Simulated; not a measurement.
Input (PBE0/def2-TZVPD):

Input for the program:
```yaml
crystal:
  periodic: [false, false, false]
  atoms:
    - {symbol: C, position_ang: [-1.95561335, 0.91234302, 0.81346032]}
    - {symbol: C, position_ang: [-0.83835130, -0.09505271, 0.53070346]}
    - {symbol: C, position_ang: [-1.41682695, -1.34774338, -0.13312180]}
    - {symbol: C, position_ang: [0.30433600, 0.51360752, -0.28916465]}
    - {symbol: C, position_ang: [1.69255718, -0.20615224, -0.15758550]}
    - {symbol: O, position_ang: [2.65769323, 0.32887307, -0.88130629]}
    - {symbol: H, position_ang: [-2.39856200, 1.26822540, -0.12283843]}
    - {symbol: H, position_ang: [-1.57021640, 1.78510526, 1.34636537]}
    - {symbol: H, position_ang: [-2.76094804, 0.47329768, 1.41610622]}
    - {symbol: H, position_ang: [-0.41278210, -0.39889102, 1.49783661]}
    - {symbol: H, position_ang: [-2.17185107, -1.82992771, 0.49911039]}
    - {symbol: H, position_ang: [-1.89439529, -1.08762597, -1.08428547]}
    - {symbol: H, position_ang: [-0.62753000, -2.06977313, -0.34339139]}
    - {symbol: H, position_ang: [0.03840978, 0.53552633, -1.35396391]}
    - {symbol: H, position_ang: [0.47034336, 1.55447618, 0.01295147]}
    - {symbol: H, position_ang: [1.87219344, -0.21799120, 0.97278530]}
    - {symbol: H, position_ang: [1.47718312, -1.30541985, -0.37597674]}
basis:
  gaussian:
    orbitals: def2-TZVPD
hamiltonian:
  xc: {name: PBE0}
total_charge: -1
output: {forces: true}
```

Output:

```
Functional definition: PBE0
integrals: 0.30 GiB planned
1615 factors; their error is unknown
0.50 GiB of the device are held for the grids
1.91 GiB of device memory are held for the factors and their scratch space
mean field: 2.50 GiB planned
mean field evaluation 1: about -7396.5830 eV, gradient 6.2e1 eV
mean field evaluation 2: about -7260.3615 eV, gradient 1.7e2 eV
mean field evaluation 4: about -7404.1657 eV, gradient 2.1e1 eV
mean field evaluation 8: about -7405.4126 eV, gradient 2.0e-1 eV
mean field evaluation 16: about -7405.3811 eV, gradient 1.0e-2 eV
mean field -7405.38112609 eV, -272.1427368363 hartree, gradient 1.3e-5 eV, S^2 0.000000; 0 other end points of the search recorded, 0 dependent functions left out
the calculation of the forces begins
reference -7405.38117661 eV, -272.1427386929 hartree; 25, 25 occupied and 299, 299 virtual orbitals, 1615 factors
Total energy: -7405.38117661 eV, -272.1427386929 hartree
Atom 0 at    -1.955613     0.912343     0.813460 Å, force     0.136477    -0.135943    -0.045044 eV/Å
Atom 1 at    -0.838351    -0.095053     0.530703 Å, force    -0.066711     0.026954    -0.147517 eV/Å
Atom 2 at    -1.416827    -1.347743    -0.133122 Å, force     0.053271     0.184342     0.093139 eV/Å
Atom 3 at     0.304336     0.513608    -0.289165 Å, force     0.057319    -0.177465     0.117968 eV/Å
Atom 4 at     1.692557    -0.206152    -0.157585 Å, force    -0.293303     0.005171     0.087747 eV/Å
Atom 5 at     2.657693     0.328873    -0.881306 Å, force     0.020763    -0.022939     0.013668 eV/Å
Atom 6 at    -2.398562     1.268225    -0.122838 Å, force    -0.008996     0.007729    -0.029404 eV/Å
Atom 7 at    -1.570216     1.785105     1.346365 Å, force     0.017926     0.027688     0.015638 eV/Å
Atom 8 at    -2.760948     0.473298     1.416106 Å, force    -0.008210    -0.013922     0.009250 eV/Å
Atom 9 at    -0.412782    -0.398891     1.497837 Å, force     0.021082    -0.015506     0.036459 eV/Å
Atom 10 at    -2.171851    -1.829928     0.499110 Å, force    -0.011759    -0.009956     0.014755 eV/Å
Atom 11 at    -1.894395    -1.087626    -1.084285 Å, force    -0.010153     0.012516    -0.025907 eV/Å
Atom 12 at    -0.627530    -2.069773    -0.343391 Å, force     0.034801    -0.035626    -0.009685 eV/Å
Atom 13 at     0.038410     0.535526    -1.353964 Å, force    -0.012327     0.003239    -0.039718 eV/Å
Atom 14 at     0.470343     1.554476     0.012951 Å, force     0.000798     0.041906     0.011098 eV/Å
Atom 15 at     1.872193    -0.217991     0.972785 Å, force     0.025344     0.019094    -0.096728 eV/Å
Atom 16 at     1.477183    -1.305420    -0.375977 Å, force     0.043678     0.082716    -0.005721 eV/Å
Dipole moment:    -1.938694    -0.200864     0.603680 e Å
```

It need not be the lowest isomer of its formula. Whether it binds its extra electron was not tested at this geometry.
